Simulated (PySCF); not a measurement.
Cartesian coordinates (Å):
SMILES: [C](B)(F)F
```xyz
6

B     -0.8011    -0.0661    -0.0269
C      0.6775     0.1963    -0.0726
F      1.2394     1.3656    -0.2913
F      1.6169    -0.7078     0.1010
H     -1.1597    -1.1766     0.1804
H     -1.5361     0.8474    -0.1998
```
Charge 0, spin multiplicity 2.

**Question.** Predict the dipole moment, total energy and highest occupied spin orbital from PBE-D3(BJ)/def2-TZVP // B3LYP-D3(BJ)/def2-TZVP (PySCF 2.14.0).

**Answer.** 
dipole moment: 0.40 D
total energy: -263.6160 Ha
highest occupied spin orbital: -6.03 eV
